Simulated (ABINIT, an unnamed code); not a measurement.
An ABINIT input for a self-consistent single point of Ge₃Pd (P1, 4 atoms in the cell) (DFT, PBEsol, plane waves, PAW (JTH v2.0 PBE PAW, files made for PBE)):

```
# Ge3Pd, JTH v2.0 PBE PAW
pp_dirpath "./"
pseudos "Ge.GGA_PBE-JTH.xml, Pd.GGA_PBE-JTH.xml"
acell 4.1420200000 4.1420200000 4.1420200000 Angstrom
rprim
         1.0000000000    0.0000000000    0.0000000000
         0.0000000000    1.0000000000    0.0000000000
         0.0000000000    0.0000000000    1.0000000000
natom 4
ntypat 2
znucl 32 46
typat 1 1 1 2
xred
         0.0012730000    0.4999830000    0.5006650000
         0.5009010000    0.9999150000    0.5020230000
         0.5043120000    0.4996840000    0.0006030000
         0.9935140000    0.0004180000    0.9967090000
ecut 24 Ha
pawecutdg 48 Ha
pawxcdev 0
ixc -116133
occopt 7
tsmear 0.00999582
nband 39
kptopt 1
ngkpt 5 5 5
nshiftk 1
shiftk 0 0 0
nstep 100
toldfe 1.0e-09
prtwf 0
prtden 0
enunit 2
```

Task: Give the unnamed-code input for the same structure, mesh, smearing and functional.

Result: This is the input that was run; spellings and numerical settings could be chosen otherwise.

Input for the unnamed code:
```yaml
crystal:
  lattice:
    - [4.142020, 0.000000, 0.000000]
    - [0.000000, 4.142020, 0.000000]
    - [0.000000, 0.000000, 4.142020]
  atoms:
    - { symbol: Ge, position: [0.001273, 0.499983, 0.500665] }
    - { symbol: Ge, position: [0.500901, -0.000085, 0.502023] }
    - { symbol: Ge, position: [0.504312, 0.499684, 0.000603] }
    - { symbol: Pd, position: [-0.006486, 0.000418, -0.003291] }
basis:
  ecutwfc: 30.9 Ry
kpoints:
  mp_grid:
    grid: [5, 5, 5]
hamiltonian:
  xc: pbesol
  pseudopotentials:
    paw: { folder: ./paw }
    kind: paw
scf:
  occupations:
    method: gaussian
    width: 0.02 Ry
output:
  forces: true
  eigenvalues: true
  stress: true
```

Basis settings and potentials, where a program has them, do not carry over. This input uses DFT, PBEsol, plane waves, PAW files made with PBE. The width in Ry is rounded to four decimals.

The starting cell comes from a database of computed structures (which also holds hypothetical and non-ambient phases and stackings), without a prior relaxation at this level. Its atoms were displaced at random from the sites of space group no. 221.
